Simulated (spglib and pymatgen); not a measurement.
```yaml
crystal:
  lattice:
    - [2.61884, -8.84186, 0.00000]
    - [2.61884, 8.84186, 0.00000]
    - [-0.87578, 0.00000, 5.12426]
  atoms:
    - { symbol: Al, position: [0.14685, 0.14685, 0.51398] }
    - { symbol: Al, position: [0.50449, 0.50449, 0.15230] }
    - { symbol: Al, position: [0.57898, 0.73296, 0.68925] }
    - { symbol: Al, position: [0.73296, 0.57898, 0.68925] }
    - { symbol: Al, position: [0.69693, 0.93343, 0.21587] }
    - { symbol: Al, position: [0.93343, 0.69693, 0.21587] }
    - { symbol: Al, position: [0.05104, 0.30024, 0.80636] }
    - { symbol: Al, position: [0.30024, 0.05104, 0.80636] }
    - { symbol: Al, position: [0.45750, 0.92590, 0.58037] }
    - { symbol: Al, position: [0.92590, 0.45750, 0.58037] }
    - { symbol: Al, position: [0.77294, 0.27346, 0.07156] }
    - { symbol: Al, position: [0.27346, 0.77294, 0.07156] }
    - { symbol: W, position: [0.99044, 0.99044, 0.99318] }
    - { symbol: W, position: [0.19321, 0.46633, 0.32999] }
    - { symbol: W, position: [0.46633, 0.19321, 0.32999] }
```

### Question
Compute the reciprocal basis b1, b2, b3 (a_i·b_j = 2π δ_ij).

### Answer
rows in 1/Å:
```
 1.1996  -0.3553   0.2050
 1.1996   0.3553   0.2050
 0.0000   0.0000   1.2262
```

Zone volume 1.045 Å⁻³.

### Question
How many irreducible k-points remain of a Γ-centred 10×10×10 mesh, with time reversal?

### Answer
282 of 1000.

Structure: Materials Project mp-30336, relaxed with DFT. By spglib and pymatgen, symprec 0.01 Å.
